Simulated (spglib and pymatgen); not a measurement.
Na₃VH₆O₇: trigonal, a = 8.5624 Å, b = 8.5624 Å, c = 7.8195 Å, α = 90.00°, β = 90.00°, γ = 120.00°.

### Question
Compute d for (-2 1 3) and (133) and their interplanar angle.

### Answer
d(-2 1 3) = 2.226 Å, d(133) = 1.615 Å, angle between normals 64.5°; both lie in the zone [-6 9 -7].

### Question
Compute d for (0 -1 3) and (-2 3 -1) and their interplanar angle.

### Answer
d(0 -1 3) = 2.459 Å, d(-2 3 -1) = 2.638 Å, angle between normals 123.7°; both lie in the zone [-4 -3 -1].

### Question
Compute d for (-1 3 2) and (-1 0 1) and their interplanar angle.

### Answer
d(-1 3 2) = 2.278 Å, d(-1 0 1) = 5.381 Å, angle between normals 73.2°; both lie in the zone [3 -1 3].

Coordinates from mp-643263 of the Materials Project (computed, not measured). By spglib and pymatgen, symprec 0.01 Å.
